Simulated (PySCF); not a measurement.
Bonds broken one at a time in the series Al I-H. All species are isolated molecules in the gas phase. Strings in code marks are SMILES.

These are ωB97X-D3(BJ)/def2-TZVP // PBE0-D3(BJ)/def2-TZVP (PySCF) values and carry that method's errors. 

```tsv
species	dipole moment (D)
whole molecule (`[I][Al]([I])[I]`)	…
whole molecule (`[I][AlH][I]`)	0.64
radical fragment (`[I][AlH]`)	1.44
whole molecule (`[I][AlH2]`)	1.09
radical fragment (`[AlH2]`)	0.44
whole molecule (`[AlH3]`)	0.00
```

What belongs in the gaps?


- whole molecule (`[I][Al]([I])[I]`), dipole moment (D): 0.00
